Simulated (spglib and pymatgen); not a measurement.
Simulated powder pattern, Cu Kα, λ = 1.54184 Å (kinematic, ideal powder, no thermal factors, no anomalous dispersion; the 14 strongest lines at most, above 1 %, up to 2θ = 90°):

```tsv
2θ (°)	I/Imax (%)
18.94	19
24.78	29
24.83	30
28.64	41
29.06	96
29.09	100
30.20	89
33.54	31
33.60	31
37.15	62
41.12	40
47.57	20
51.91	17
56.61	31
```

Question: Which structure gives this pattern?
A) Sr2CuSi2O7, P-42₁m (No. 113), a = b = 8.2065 Å, c = 5.1114 Å, α = β = γ = 90.00°
B) Sr2Al2SiO7, P2₁ (No. 4), a = 5.3279 Å, b = 7.9126 Å, c = 7.9272 Å, α = γ = 90.00°, β = 90.07°
C) Sr10Al4Si6O, Immm (No. 71), a = 4.8368 Å, b = 13.3585 Å, c = 18.4983 Å, α = β = γ = 90.00°
D) Sr13Al6Si8O, C2/m (No. 12), a = 22.8972 Å, b = 4.8402 Å, c = 17.5606 Å, α = γ = 90.00°, β = 125.24°

Answer: D, Sr13Al6Si8O, C2/m (No. 12), a = 22.8972 Å, b = 4.8402 Å, c = 17.5606 Å, α = γ = 90.00°, β = 125.24°

Other candidates: Sr10Al4Si6O, DFT-relaxed, Materials Project mp-556496; Sr2Al2SiO7, DFT-relaxed, Materials Project mp-1218879; Sr2CuSi2O7, DFT-relaxed, Materials Project mp-15748.

Coordinates from mp-581263 of the Materials Project (computed, not measured). (spglib and pymatgen; tolerance 0.01 Å.)
